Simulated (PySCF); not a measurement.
Gas-phase reaction: 3 HSiNH₂ = H₃SiNH₂ + 2 SiH₂ + N₂

Method: PySCF energies (xtb for GFN2) plus ideal-gas RRHO corrections (1 bar). † marks an energy on the PBE0/def2-TZVP geometry and frequencies; other levels use their own. CCSD(T) freezes the core. 6-31G* has spherical d functions here. All species are closed-shell singlets. HSiNH₂, H₃SiNH₂: computed as isolated molecules; such fragments, hydroxides, amides, oligomers or adducts are transient or little studied in the gas. CCSD(T) isn't extrapolated to the basis-set limit; its ΔH°(298 K) is 103.4 kJ in def2-SVP and 139.2 kJ in def2-TZVPP. The harmonic model lacks anharmonicity and excited electronic states, which grow with temperature; levels with a mode under 35 cm⁻¹ are left out. Internal rotation in HSiNH₂, H₃SiNH₂ is treated as a harmonic vibration of one conformer, which makes the entropy rough.

```csv
level,"ΔE electronic, kJ","ΔH°(298 K), kJ","ΔS°(298 K), J/K","ΔG°(2500 K), kJ"
BLYP/def2-TZVP†,201,154,135,-195
CCSD(T)/def2-SVP†,151,103,135,-246
GFN2-xTB,201,164,117,-124
HF/6-31G*,93,44,135,-308
PBE/def2-SVP,237,192,132,-148
PBE0/def2-SVP†,232,184,135,-165
r2SCAN/def2-TZVP†,229,182,135,-167
ωB97M-V/def2-TZVP†,216,169,135,-180
```
ΔH° is lowest at HF/6-31G* and highest at PBE/def2-SVP. No reference value is set beside these.
